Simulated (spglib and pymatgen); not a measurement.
Space group Pnma (No. 62); a = 10.7512 Å, b = 7.4312 Å, c = 6.5417 Å, α = β = γ = 90.00°

```csv
atom,site,symmetry,x,y,z
K,8d,1,0.1703,0.0039,0.5346
Eu,4c,.m.,0.0019,0.2500,0.0605
F,4c,.m.,0.3025,0.2500,0.3339
F,4c,.m.,0.1715,0.2500,0.8632
F,4c,.m.,0.0099,0.2500,0.4044
F,8d,1,0.0822,0.5310,0.1492
```

Q: Expand the sites to the full conventional cell.

A: 32 atoms, in fractional coordinates:

```
atom       x       y       z
----  ------  ------  ------
K     0.1703  0.0039  0.5346
K     0.1703  0.4961  0.5346
K     0.3297  0.5039  0.0346
K     0.3297  0.9961  0.0346
K     0.6703  0.0039  0.9654
K     0.6703  0.4961  0.9654
K     0.8297  0.5039  0.4654
K     0.8297  0.9961  0.4654
Eu    0.0019  0.2500  0.0605
Eu    0.4981  0.7500  0.5605
Eu    0.5019  0.2500  0.4395
Eu    0.9981  0.7500  0.9395
F     0.1975  0.7500  0.8339
F     0.3025  0.2500  0.3339
F     0.6975  0.7500  0.6661
F     0.8025  0.2500  0.1661
F     0.1715  0.2500  0.8632
F     0.3285  0.7500  0.3632
F     0.6715  0.2500  0.6368
F     0.8285  0.7500  0.1368
F     0.0099  0.2500  0.4044
F     0.4901  0.7500  0.9044
F     0.5099  0.2500  0.0956
F     0.9901  0.7500  0.5956
F     0.0822  0.5310  0.1492
F     0.0822  0.9690  0.1492
F     0.4178  0.0310  0.6492
F     0.4178  0.4690  0.6492
F     0.5822  0.5310  0.3508
F     0.5822  0.9690  0.3508
F     0.9178  0.0310  0.8508
F     0.9178  0.4690  0.8508
```

Coordinates from mp-1212263 of the Materials Project (computed, not measured). (spglib and pymatgen; tolerance 0.01 Å.)
